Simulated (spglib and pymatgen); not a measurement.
**Sc$_{6}$NiTe$_{2}$: one structure**

```
CELL_PARAMETERS angstrom
      7.75674     0.00000     0.00000
     -3.87837     6.71753     0.00000
      0.00000     0.00000     3.76030
ATOMIC_POSITIONS crystal
  Sc 0.23662 0.00000 0.50000
  Sc 0.76338 0.76338 0.50000
  Sc 0.00000 0.23662 0.50000
  Sc 0.60833 0.00000 0.00000
  Sc 0.39167 0.39167 0.00000
  Sc 0.00000 0.60833 0.00000
  Ni 0.00000 0.00000 0.00000
  Te 0.33333 0.66667 0.50000
  Te 0.66667 0.33333 0.50000
```

Task: Write the same structure as an XYZ file.

Result: 
```xyz
9
Lattice="7.7567 0.0000 0.0000 -3.8784 6.7175 0.0000 0.0000 0.0000 3.7603" Properties=species:S:1:pos:R:3 pbc="T T T"
Sc     1.8354     0.0000     1.8801
Sc     2.9607     5.1280     1.8801
Sc    -0.9177     1.5895     1.8801
Sc     4.7187     0.0000     0.0000
Sc     1.5190     2.6311     0.0000
Sc    -2.3593     4.0865     0.0000
Ni     0.0000     0.0000     0.0000
Te     0.0000     4.4784     1.8801
Te     3.8784     2.2392     1.8801
```

Structure: Materials Project mp-10446, relaxed with DFT. By spglib and pymatgen, symprec 0.01 Å.
